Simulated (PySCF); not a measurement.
Gas-phase reaction: 2 SnH2F2 + 3 SnH2 + 3 HCl → 4 SnH3F + SnHCl3

Energies from PySCF, thermal terms from the rigid-rotor harmonic-oscillator model, ideal gas at 1 bar. † marks an energy on the PBE0/def2-TZVP geometry and frequencies; other levels use their own. MP2 freezes the core. All species are closed-shell singlets. B3LYP is the form with VWN-RPA correlation. Sn: scalar-relativistic def2 core potential, no spin-orbit coupling. SnH2F2, SnH2, SnH3F, SnHCl3: computed as isolated molecules; such fragments, hydroxides, amides, oligomers or adducts are transient or little studied in the gas. MP2 isn't extrapolated to the basis-set limit; its ΔH°(298 K) is -478.8 kJ in def2-SVP and -470.4 kJ in def2-TZVPP. The harmonic model lacks anharmonicity and excited electronic states, which grow with temperature; levels with a mode under 35 cm⁻¹ are left out. Soft modes under 120 cm⁻¹ make the harmonic entropy rough for SnHCl3.

ΔH° and ΔS° at 298 K: B3LYP/def2-TZVP† -400 kJ, -429 J/K; M06-2X/def2-TZVP† -498 kJ, -429 J/K; MP2/def2-SVP† -479 kJ, -429 J/K; MP2/def2-TZVPP† -470 kJ, -429 J/K; PBE/def2-SVP -437 kJ, -427 J/K; PBE0/def2-QZVP† -461 kJ, -429 J/K.

### Question
With the heat capacities included, give log10 K (1 bar) at 600, 1000, 1400, 2000, 2500 K from B3LYP/def2-TZVP†, M06-2X/def2-TZVP†, MP2/def2-SVP†, MP2/def2-TZVPP†, PBE/def2-SVP, PBE0/def2-QZVP†.

### Answer
```json
[
 {"T (K)": "600", "B3LYP/def2-TZVP†": "12.5", "M06-2X/def2-TZVP†": "21.0", "MP2/def2-SVP†": "19.3", "MP2/def2-TZVPP†": "18.6", "PBE/def2-SVP": "15.7", "PBE0/def2-QZVP†": "17.7"},
 {"T (K)": "1000", "B3LYP/def2-TZVP†": "-1.2", "M06-2X/def2-TZVP†": "3.9", "MP2/def2-SVP†": "2.9", "MP2/def2-TZVPP†": "2.4", "PBE/def2-SVP": "0.8", "PBE0/def2-QZVP†": "1.9"},
 {"T (K)": "1400", "B3LYP/def2-TZVP†": "-6.9", "M06-2X/def2-TZVP†": "-3.3", "MP2/def2-SVP†": "-4.0", "MP2/def2-TZVPP†": "-4.3", "PBE/def2-SVP": "-5.4", "PBE0/def2-QZVP†": "-4.7"},
 {"T (K)": "2000", "B3LYP/def2-TZVP†": "-11.0", "M06-2X/def2-TZVP†": "-8.4", "MP2/def2-SVP†": "-8.9", "MP2/def2-TZVPP†": "-9.1", "PBE/def2-SVP": "-9.9", "PBE0/def2-QZVP†": "-9.4"},
 {"T (K)": "2500", "B3LYP/def2-TZVP†": "-12.7", "M06-2X/def2-TZVP†": "-10.7", "MP2/def2-SVP†": "-11.1", "MP2/def2-TZVPP†": "-11.3", "PBE/def2-SVP": "-11.8", "PBE0/def2-QZVP†": "-11.5"}
]
```
